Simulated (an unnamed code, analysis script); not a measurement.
## Ba2CoWO6: anisotropy, cost against accuracy

Wanted: the easy axis, the anisotropy energy and the orbital moments of Ba2CoWO6, with the cost of each level.

Program: the unnamed code. Level of theory: LDA, PAW set soft_1 (files made for PBE). Results are calculated unless marked as measured.

## 1. The starting structure

Symmetry: Fm-3m, No. 225, cubic system. Conventional cell: a = 8.108 Å, b = 8.108 Å, c = 8.108 Å, α = 90.00°, β = 90.00°, γ = 90.00°. Nearest to Ba lie 12 O at 2.87 Å. Co has 6 O at 2.13 Å nearest. Nearest to W lie 6 O at 1.93 Å. Nearest to O lie 1 W at 1.93 Å and 1 Co at 2.13 Å and 4 Ba at 2.87 Å. Farther neighbours and most contacts between anions are not listed.

Coordinates:

```cif
data_structure
_symmetry_space_group_name_H-M 'P 1'
_symmetry_Int_Tables_number 1
_cell_length_a 5.7332
_cell_length_b 5.7332
_cell_length_c 5.7332
_cell_angle_alpha 60.000
_cell_angle_beta 60.000
_cell_angle_gamma 60.000
_cell_volume 133.25
loop_
_atom_site_label
_atom_site_type_symbol
_atom_site_fract_x
_atom_site_fract_y
_atom_site_fract_z
_atom_site_occupancy
Ba1 Ba 0.25000 0.25000 0.25000 1
Ba2 Ba 0.75000 0.75000 0.75000 1
Co3 Co 0.00000 0.00000 0.00000 1
W4 W 0.50000 0.50000 0.50000 1
O5 O 0.73750 0.26250 0.26250 1
O6 O 0.26250 0.73750 0.26250 1
O7 O 0.26250 0.73750 0.73750 1
O8 O 0.73750 0.26250 0.73750 1
O9 O 0.26250 0.26250 0.73750 1
O10 O 0.73750 0.73750 0.26250 1
```

## 2. The collinear state

The work starts on two spin channels, which tell the size of the moments.

File input.yaml:

```yaml
crystal:
  lattice:
    - [0.0, 4.053995, 4.053995]
    - [4.053995, 0.0, 4.053995]
    - [4.053995, 4.053995, 0.0]
  atoms:
    - { symbol: Ba, position: [0.25, 0.25, 0.25] }
    - { symbol: Ba, position: [0.75, 0.75, 0.75] }
    - { symbol: Co, position: [0.0, 0.0, 0.0], spin: 3.0 }
    - { symbol: W, position: [0.5, 0.5, 0.5] }
    - { symbol: O, position: [0.7375, 0.2625, 0.2625] }
    - { symbol: O, position: [0.2625, 0.7375, 0.2625] }
    - { symbol: O, position: [0.2625, 0.7375, 0.7375] }
    - { symbol: O, position: [0.7375, 0.2625, 0.7375] }
    - { symbol: O, position: [0.2625, 0.2625, 0.7375] }
    - { symbol: O, position: [0.7375, 0.7375, 0.2625] }
magnetization:
  spin_polarized: true
kpoints:
  mp_grid: { grid: [4, 4, 4] }
hamiltonian:
  xc: lda
  pseudopotentials: { kind: paw, paw: { folder: soft_1 }, xc_functional: pbe }
scf:
  occupations: { method: fermi_dirac, width: 0.05 }
  max_iter: 120
  convergence: { dr2_threshold: 1.0e-08 }
  lower_state_search: "off"
output:
  write_density: true
  write_potential: true
  elf: true
  volumetric_format: npy
```

Command:

```bash
$ dft run input.yaml --threads 1 --pin off --max-ram 2048MiB --backend cpu --events-out ev --progress --plain --runs-dir out
```

Numbers of over 12 decimals in the logs are rounded to 6 here.

The program printed:

```text
Engine: dft, aarch64-unknown-linux-gnu
Pseudopotentials: kind: paw
Pseudopotential: Ba, paw, valence charge 10, recommended cutoff 420 eV (normal), soft_1/Ba.paw
Pseudopotential: Co, paw, valence charge 17, recommended cutoff 420 eV (normal), soft_1/Co.paw
Pseudopotential: W, paw, valence charge 14, recommended cutoff 420 eV (normal), soft_1/W.paw
Pseudopotential: O, paw, valence charge 6, recommended cutoff 420 eV (normal), soft_1/O.paw
Functional definition: SPW92
  exchange = slater_x
  correlation = pw_c
Crystal: 10 atoms, lattice volume = 133.254 Å³
Basis set: ecut = 420 eV, 2637 PW (Γ)
Bands: 55, of which v1, the nominal top of the filled ones, is band 44 counted from 1 (43 counted from 0)
Symmetry: 48 space group operations
Space group: Fm-3m (ITA 225), of the structure as read, at distance tolerance 5.1e-5 Å
Magnetic group: BNS 225.116 (UNI 1618), of the structure as read, at distance tolerance 5.1e-5 Å
k-points: 8 of 64
Non-local potential: Ba, projectors of the file, l = 0: 3, l = 1: 2, l = 2: 2, l = 3: 2
Non-local potential: Co, projectors of the file, l = 0: 3, l = 1: 2, l = 2: 3, l = 3: 1
Non-local potential: W, projectors of the file, l = 0: 3, l = 1: 2, l = 2: 2, l = 3: 1
Non-local potential: O, projectors of the file, l = 0: 2, l = 1: 2, l = 2: 1
PAW form: soft (Blöchl's): semilocal exchange-correlation on the pseudo side does not see the compensation charge
PAW frozen core: Ba, regenerated for the run's functional, and the local potential with it (the file was generated under x = pbe(κ = 0.804, μ = 0.219515), c = pbe(β = 0.066725))
PAW frozen core: Co, regenerated for the run's functional, and the local potential with it (the file was generated under x = pbe(κ = 0.804, μ = 0.219515), c = pbe(β = 0.066725))
PAW frozen core: W, regenerated for the run's functional, and the local potential with it (the file was generated under x = pbe(κ = 0.804, μ = 0.219515), c = pbe(β = 0.066725))
PAW frozen core: O, regenerated for the run's functional, and the local potential with it (the file was generated under x = pbe(κ = 0.804, μ = 0.219515), c = pbe(β = 0.066725))
PAW one-centre angular grid: Ba, 194 points (default); XC on 64 Gauss nodes
PAW one-centre angular grid: Co, 590 points (default); XC on 64 Gauss nodes
PAW one-centre angular grid: W, 590 points (default); XC on 64 Gauss nodes
PAW one-centre angular grid: O, 110 points (default); XC on 64 Gauss nodes
Initial density: superposition of atomic densities (chi_scale 0.1, normalization cell, long waves kept (reshape's long-wave potential 0.01 eV rms))
Starting moments: Σ|m| = 3 μB on 1 of 10 sites
Initial wavefunctions: pseudopotential atomic-orbital guess
Functional: x = slater, c = lda
SCF iter   1: F=—  HF=-30107.649701 eV  |F-HF|=—  |Δ(HF+E_count)|=         —  Δρ=2.28e-1 (↑5.65e-2 ↓2.28e-1)  dr2=1.18e2  dr2_m=1.14e1  M=0.792 μB ∫|m|=0.823 μB  β_m=0.30  ethr=3.10e-3  ⟨swp⟩=11.4  Hψ=4464  notcnv=0  defer=2
preconditioner: auto → Kerker (q_TF=auto, 2.541 Å⁻¹)  [metal: Δε(μ)=0.025 eV  Ē_g=12.201 eV  σ=0.050 eV  W_gap=0.12  n_scr=26 (ndim 8)  ℏωp=26.3 eV  f_vac=0.000  D(μ)=8.06/eV (n_scr^D=64)]
spin=Collinear: Kerker preconditioning applied to the charge; magnetization (m = ρ↑ − ρ↓) channel mixes plain (no charge-response kernel on spin).
SCF iter   2: F=—  HF=-30098.681618 eV  |F-HF|=—  |Δ(HF+E_count)|=    8.97e0  Δρ=5.71e-2 (↑5.62e-2 ↓5.71e-2)  dr2=1.84e1  dr2_m=7.74e-2  M=3.000 μB ∫|m|=3.173 μB  β_m=0.30  ethr=3.10e-3  ⟨swp⟩=4.2  Hψ=2143  notcnv=0  defer=44
SCF iter   3: F=—  HF=-30095.439544 eV  |F-HF|=—  |Δ(HF+E_count)|=    3.24e0  Δρ=2.68e-2 (↑2.68e-2 ↓2.65e-2)  dr2=8.65e0  dr2_m=8.59e-2  M=2.999 μB ∫|m|=3.049 μB  β_m=0.30  ethr=3.10e-3  ⟨swp⟩=3.0  Hψ=1960  notcnv=0  defer=53
SCF iter   4: F=—  HF=-30093.923087 eV  |F-HF|=—  |Δ(HF+E_count)|=    1.52e0  Δρ=3.21e-2 (↑1.90e-2 ↓3.21e-2)  dr2=2.75e0  dr2_m=9.47e-2  M=2.997 μB ∫|m|=3.062 μB  β_m=0.30  ethr=3.10e-3  ⟨swp⟩=4.5  Hψ=2310  notcnv=0  defer=50
Mixer restart at iter 4: flushing history
spin-set hold released at iteration 4 (the charge has settled, or the pull on large starting moments outlasts its swing): the magnetisation degrees of freedom join the quasi-Newton model from the next iteration; the mixer history was flushed
SCF iter   5: F=—  HF=-30093.363850 eV  |F-HF|=—  |Δ(HF+E_count)|=   5.59e-1  Δρ=1.80e-2 (↑7.67e-3 ↓1.80e-2)  dr2=1.01e0  dr2_m=5.71e-2  M=3.000 μB ∫|m|=3.239 μB  β_m=0.30  ethr=3.10e-3  ⟨swp⟩=2.1  Hψ=1730  notcnv=0  defer=52
SCF iter   6: F=—  HF=-30093.282891 eV  |F-HF|=—  |Δ(HF+E_count)|=   8.10e-2  Δρ=5.86e-3 (↑5.17e-3 ↓5.86e-3)  dr2=2.27e-1  dr2_m=9.46e-3  M=3.000 μB ∫|m|=3.164 μB  β_m=0.45  ethr=1.17e-3  ⟨swp⟩=2.9  Hψ=1125  notcnv=0  defer=43
SCF iter   7: F=—  HF=-30093.219596 eV  |F-HF|=—  |Δ(HF+E_count)|=   6.33e-2  Δρ=2.85e-3 (↑2.85e-3 ↓2.64e-3)  dr2=7.76e-2  dr2_m=1.20e-3  M=3.000 μB ∫|m|=3.168 μB  β_m=0.56  ethr=2.61e-4  ⟨swp⟩=3.1  Hψ=1264  notcnv=0  defer=43
SCF iter   8: F=—  HF=-30093.197224 eV  |F-HF|=—  |Δ(HF+E_count)|=   2.24e-2  Δρ=3.57e-3 (↑1.28e-3 ↓3.57e-3)  dr2=3.02e-2  dr2_m=2.89e-3  M=3.000 μB ∫|m|=3.154 μB  β_m=0.78  ethr=8.92e-5  ⟨swp⟩=2.9  Hψ=1364  notcnv=0  defer=43
SCF iter   9: F=—  HF=-30093.190984 eV  |F-HF|=—  |Δ(HF+E_count)|=   6.24e-3  Δρ=9.19e-4 (↑3.09e-4 ↓9.19e-4)  dr2=2.45e-3  dr2_m=1.72e-4  M=3.000 μB ∫|m|=3.163 μB  β_m=0.81  ethr=3.47e-5  ⟨swp⟩=2.6  Hψ=1487  notcnv=0  defer=44
SCF iter  10: F=—  HF=-30093.190490 eV  |F-HF|=—  |Δ(HF+E_count)|=   4.93e-4  Δρ=3.31e-4 (↑1.08e-4 ↓3.31e-4)  dr2=1.83e-4  dr2_m=2.09e-5  M=3.000 μB ∫|m|=3.167 μB  β_m=0.91  ethr=2.81e-6  ⟨swp⟩=2.0  Hψ=1177  notcnv=0  defer=44
SCF iter  11: F=—  HF=-30093.190489 eV  |F-HF|=—  |Δ(HF+E_count)|=   1.26e-6  Δρ=1.47e-4 (↑5.16e-5 ↓1.47e-4)  dr2=5.08e-5  dr2_m=3.23e-6  M=3.000 μB ∫|m|=3.166 μB  β_m=0.88  ethr=2.11e-7  ⟨swp⟩=1.3  Hψ=846  notcnv=0  defer=44
SCF iter  12: F=—  HF=-30093.190468 eV  |F-HF|=—  |Δ(HF+E_count)|=   2.15e-5  Δρ=2.87e-5 (↑1.23e-5 ↓2.87e-5)  dr2=3.67e-6  dr2_m=1.45e-7  M=3.000 μB ∫|m|=3.165 μB  β_m=0.94  ethr=5.84e-8  ⟨swp⟩=2.0  Hψ=1012  notcnv=0  defer=44
SCF iter  13: F=—  HF=-30093.190469 eV  |F-HF|=—  |Δ(HF+E_count)|=   1.96e-6  Δρ=1.37e-5 (↑7.27e-6 ↓1.37e-5)  dr2=6.76e-7  dr2_m=1.82e-8  M=3.000 μB ∫|m|=3.165 μB  β_m=0.84  ethr=4.22e-9  ⟨swp⟩=2.0  Hψ=941  notcnv=0  defer=44
SCF iter  14: F=—  HF=-30093.190469 eV  |F-HF|=—  |Δ(HF+E_count)|=   8.70e-8  Δρ=2.20e-6 (↑1.97e-6 ↓2.20e-6)  dr2=2.31e-8  dr2_m=7.39e-10  M=3.000 μB ∫|m|=3.165 μB  β_m=0.90  ethr=7.77e-10  ⟨swp⟩=2.1  Hψ=1163  notcnv=0  defer=44
SCF iter  15: F=-30093.190469 eV  HF=-30093.190469 eV  |F-HF|=3.05e-9  |Δ(HF+E_count)|=   1.52e-9  Δρ=1.34e-6 (↑5.80e-7 ↓1.34e-6)  dr2=3.42e-9  dr2_m=3.92e-10  M=3.000 μB ∫|m|=3.165 μB  ethr=1.15e-11  ⟨swp⟩=15.9  Hψ=3457  notcnv=0
SCF 1 converged in 15 iterations: F = -30093.190469 eV  dr2 = 3.42e-9
  greatest PAW one-centre occupation: 1.003 electrons in one spin orbital (limit 2), on the Co atom at site 2 (counted from 0), in its partial waves of l = 1
SCF converged after 15 iterations
Magnetization: 3.0000 μB (45.0000 up, 42.0000 down)
Absolute magnetization: 3.1681 μB (∫|ρ↑−ρ↓|, with the PAW one-centre terms)
Spin contamination: 0.0413 ħ² per cell (⟨S²⟩ above its minimum at these occupations)
Per-site moments (μB) at R_I (Å): [(-0.00365337, 1.183214), (-0.00365337, 1.183214), (2.500853, 0.877943), (-0.011916, 0.794330), (0.072447, 0.794330), (0.072447, 0.794330), (0.072447, 0.794330), (0.072447, 0.794330), (0.072447, 0.794330), (0.072447, 0.794330)]
Free energy (F): -30093.190469 eV
Harris-Foulkes:  -30093.190469 eV  (|F-HF|=3.05e-9)
Internal energy: -30093.146069 eV  (E = F + TS)
E sigma→0 (E₀):  -30093.168269 eV
Entropy (-TS):   -0.044400 eV (-4.440 meV/atom)
Fermi energy:    11.686712 eV
--- Per-component energies (eV) ---
  E_band       = -530.249478
  E_kinetic    = 2028.171787
  E_local      = -7326.492745  (includes V_loc(G=0)·N_el)
  E_nonlocal   = 941.063529
  E_hartree    = 3025.523792
  E_xc         = -1171.024686
  E_vxc        = -1147.466732  (∫ρ·V_xc dr)
  E_paw        = -20797.589143  (= ΣΔE_a)
  E_vpaw       = -1076.573611  (= ΣTr[D̂ρ^β])
  E_aug_tail   = 0.004688  (compensation charges beyond the density's cutoff)
  E_ewald      = -6794.651359
  E_core_change = 1.848069  (= ΣΔE_core)
  E_smearing   = -0.044400  (= −TS)
  E_closure    = -0.000000  (closes the sum)
  Σ components = -30093.190469   (vs F -30093.190469, Δ=0.00e0)
--- Band table (eV; the first three rows and the last of 16) ---
  k-point 0 ↑: bands = [... 40 lower, 9.8616, 9.8616, 9.8616, 9.8930, 9.8930, 13.5912, 13.5912, 13.5912, ... 7 higher]
  k-point 1 ↑: bands = [... 40 lower, 9.6335, 9.6335, 9.7050, 10.6867, 10.6867, 13.5551, 13.6075, 13.6075, ... 7 higher]
  k-point 2 ↑: bands = [... 40 lower, 9.6955, 9.8439, 9.8439, 11.1569, 11.1569, 13.5066, 13.5764, 13.5764, ... 7 higher]
  k-point 7 ↓: bands = [... 40 lower, 11.5932, 11.5932, 11.8619, 12.7060, 12.9670, 13.6253, 13.6253, 14.1334, ... 7 higher]
```

It took 14 s on 1 thread of Arm Neoverse V1, shared host; peak memory 0.45 GiB.

The column dr2 measures how far the density is from self-consistency, as an energy; F and HF (Harris–Foulkes) agree once it is small.

Spin moment in the atom's sphere by atom:

```csv
atom,spin moment in the atom's sphere (μB)
Ba1,0.00
Ba2,0.00
Co3,2.50
W4,-0.01
O5,0.07
O6,0.07
O7,0.07
O8,0.07
O9,0.07
O10,0.07
```

Tables count atoms from 1; parts of the log count from 0.

The run ends ferromagnetic, with a net moment of 3 μB a cell. With one Co atom carrying the moment, parallel order of its images is forced by the cell, not found.

Spin density in the ac plane of the conventional cell at fractional y = 0.000, with atoms of Co and W and O within 0.2 Å of it.

Values in e/Å³, 12 rows by 16 columns, each cell a mean:
```
2.3 0.3 0.0 0.0 0.1 0.0 0.0 0.0 0.0 0.0 0.0 0.0 0.1 0.0 0.1 1.4
0.1 0.0 0.0 0.0 0.0 0.0 0.0 0.0 0.0 0.0 0.0 0.0 0.0 0.0 0.0 0.0
0.1 0.0 0.0 0.0 0.0 0.0 0.0 0.1 0.1 0.0 0.0 0.0 0.0 0.0 0.0 0.1
0.1 0.0 0.0 0.0 0.0 0.0 0.0 0.0 0.1 0.0 0.0 0.0 0.0 0.0 0.0 0.0
0.0 0.0 0.0 0.0 0.0 0.0 0.0 0.1 0.2 0.0 0.0 0.0 0.0 0.0 0.0 0.0
0.0 0.0 0.0 0.1 0.1 0.0 0.2 2.4 3.9 0.5 0.0 0.1 0.1 0.0 0.0 0.0
0.0 0.0 0.0 0.0 0.1 0.0 0.1 1.4 2.3 0.3 0.0 0.0 0.1 0.0 0.0 0.0
0.0 0.0 0.0 0.0 0.0 0.0 0.0 0.0 0.1 0.0 0.0 0.0 0.0 0.0 0.0 0.0
0.1 0.0 0.0 0.0 0.0 0.0 0.0 0.1 0.1 0.0 0.0 0.0 0.0 0.0 0.0 0.1
0.1 0.0 0.0 0.0 0.0 0.0 0.0 0.0 0.1 0.0 0.0 0.0 0.0 0.0 0.0 0.0
0.2 0.0 0.0 0.0 0.0 0.0 0.0 0.0 0.0 0.0 0.0 0.0 0.0 0.0 0.0 0.1
3.9 0.5 0.0 0.1 0.1 0.0 0.0 0.0 0.0 0.0 0.0 0.1 0.1 0.0 0.2 2.4
```
Columns run along a (8.1 Å), rows up along c (8.1 Å), edges of the conventional cell, whose origin can differ from the input's. Atoms in or near the plane, at fractional coordinates: Co at (0.00, 0.00), Co at (0.50, 0.50), W at (0.50, 0.00), W at (0.00, 0.50), O at (0.26, 0.00), O at (0.76, 0.50), O at (0.74, 0.00), O at (0.24, 0.50), O at (0.00, 0.26), O at (0.50, 0.76), O at (0.50, 0.24), O at (0.00, 0.74).

Valence density in the ac plane of the conventional cell at fractional y = 0.000, with atoms of Co and W and O within 0.2 Å of it. It is the smooth field of the valence electrons, not physical close to the nuclei.

Ten steps, logarithmic in the rise over the least value, from '_' (0 e/Å³) to '@' (41 e/Å³), each cell a mean:
```
@@**::..--++++==::--++++++==::--++++==::..==%%
==--..__..----::..::--====::..::----::..__::==
....______......__..::::::..____....________..
::..______________..::----::______________..::
==--..____________::==++++--..____________::==
**==::____________::==**++--..__________..--++
++==::____________..--====::____________..--++
==::..______________..::::..______________::--
::::..__......______......________....____..::
==--::..::----..__..--====::__..::----::..::==
++++--::==++++--..::**%%%%==..::==++++--::==++
++++----++**++--..::##@@%%==..::==**++--::==++
++==::::--====::....++##**--....--====::::--++
--::......::....____..::::..____..::::....::--
--::..______________......________________..::
++--..____________..::----..____________..::==
**==::____________..==++++--..__________..--++
++==..____________::==**++--..__________..--++
--::..____________..--++==::..____________..--
....______________..::--::..________________..
::..____....::......::----::....::::..____..::
##==....::====--::::==++++--::::====--....--**
@@##::..--++**++----++++++==::==++**==::..==@@
```
Columns run along a (8.1 Å), rows up along c (8.1 Å), edges of the conventional cell, whose origin can differ from the input's. Atoms in or near the plane, at fractional coordinates: Co at (0.00, 0.00), Co at (0.50, 0.50), W at (0.50, 0.00), W at (0.00, 0.50), O at (0.26, 0.00), O at (0.76, 0.50), O at (0.74, 0.00), O at (0.24, 0.50), O at (0.00, 0.26), O at (0.50, 0.76), O at (0.50, 0.24), O at (0.00, 0.74).

ELF in the ac plane of the conventional cell at fractional y = 0.000, with atoms of Co and W and O within 0.2 Å of it. It is the smooth field of the valence electrons, not physical close to the nuclei.

Ten even steps from '0' (0.01) to '9' (0.80), each cell a mean:
```
74139879647577488797136
32127999426774279995123
11113675223442236752111
76310111158887311110257
99720000389789610001599
69940000499679710001797
79830000379999510001698
88511110136775201111378
43224663111111125763224
75249997212332159997247
57469789314763179788477
37568589415873179678475
77359998314542169998367
53237985111111137985224
65312431013432113431246
89720000158997300001599
59940000389889610001797
79830000499579610001698
98510000279899410000379
43101342135664213421123
11115897323542258973111
54138999537775389996124
85149758657357487697137
```
Columns run along a (8.1 Å), rows up along c (8.1 Å), edges of the conventional cell, whose origin can differ from the input's. Atoms in or near the plane, at fractional coordinates: Co at (0.00, 0.00), Co at (0.50, 0.50), W at (0.50, 0.00), W at (0.00, 0.50), O at (0.26, 0.00), O at (0.76, 0.50), O at (0.74, 0.00), O at (0.24, 0.50), O at (0.00, 0.26), O at (0.50, 0.76), O at (0.50, 0.24), O at (0.00, 0.74).

## 3. Denser mesh

Levels at the Fermi energy are partly filled, so moments and energy differences can hang on the k-mesh, and the state is solved again on a denser one.

input.yaml, the sections that differ from step 2:

```yaml
crystal:
  lattice:
    - [0.0, 4.053995, 4.053995]
    - [4.053995, 0.0, 4.053995]
    - [4.053995, 4.053995, 0.0]
  atoms:
    - { symbol: Ba, position: [0.25, 0.25, 0.25] }
    - { symbol: Ba, position: [0.75, 0.75, 0.75] }
    - { symbol: Co, position: [0.0, 0.0, 0.0], spin: 2.5 }
    - { symbol: W, position: [0.5, 0.5, 0.5] }
    - { symbol: O, position: [0.7375, 0.2625, 0.2625] }
    - { symbol: O, position: [0.2625, 0.7375, 0.2625] }
    - { symbol: O, position: [0.2625, 0.7375, 0.7375] }
    - { symbol: O, position: [0.7375, 0.2625, 0.7375] }
    - { symbol: O, position: [0.2625, 0.2625, 0.7375] }
    - { symbol: O, position: [0.7375, 0.7375, 0.2625] }
kpoints:
  mp_grid: { grid: [8, 8, 8] }
basis:
  ecutwfc: 420.0
checkpoint:
  read: start
  write: ck
  compress: false
  write_wavefunctions: false
  write_every: 100000
# magnetization, hamiltonian, scf: as in step 2
# output: removed
```

Command:

```bash
$ dft run input.yaml --threads 4 --pin off --max-ram 8192MiB --backend cpu --events-out ev --progress --plain --runs-dir out
```

The program printed:

```text
[...]
Per-site moments (μB) at R_I (Å): [(-0.00371461, 1.183214), (-0.00371461, 1.183214), (2.499441, 0.877943), (-0.011382, 0.794330), (0.072540, 0.794330), (0.072540, 0.794330), (0.072540, 0.794330), (0.072540, 0.794330), (0.072540, 0.794330), (0.072540, 0.794330)]
Free energy (F): -30093.190563 eV
[...]
Internal energy: -30093.144680 eV  (E = F + TS)
E sigma→0 (E₀):  -30093.167622 eV
Entropy (-TS):   -0.045883 eV (-4.588 meV/atom)
Fermi energy:    11.692688 eV
[...]
[key lines of the parts left out:]
SCF converged after 6 iterations
Magnetization: 3.0000 μB (45.0000 up, 42.0000 down)
```

Elapsed: 5.8 s, on 4 threads; peak memory 0.67 GiB.

Spin moment in the atom's sphere by atom:

```csv
atom,spin moment in the atom's sphere (μB)
Ba1,0.00
Ba2,0.00
Co3,2.50
W4,-0.01
O5,0.07
O6,0.07
O7,0.07
O8,0.07
O9,0.07
O10,0.07
```

The run ends ferromagnetic, with a net moment of 3 μB a cell, against 3 μB on the first mesh.

The folder named start holds the saved collinear state.

(Part 1 of 3 ends here.)

[Logs and program files are shortened in this print: banners, set-up blocks, solver, clock and traceback lines can be left out without a mark of their own.]

[Logs are printed without paths, hosts, clocks, repeated set-up lines and the standing remarks that a program may print on its own settings, such as how far it seeks lower states.]

[Hosts, paths, dates, database ids (printed as entryN), source tags and the programs' standing remarks are cut or masked in the printed files.]
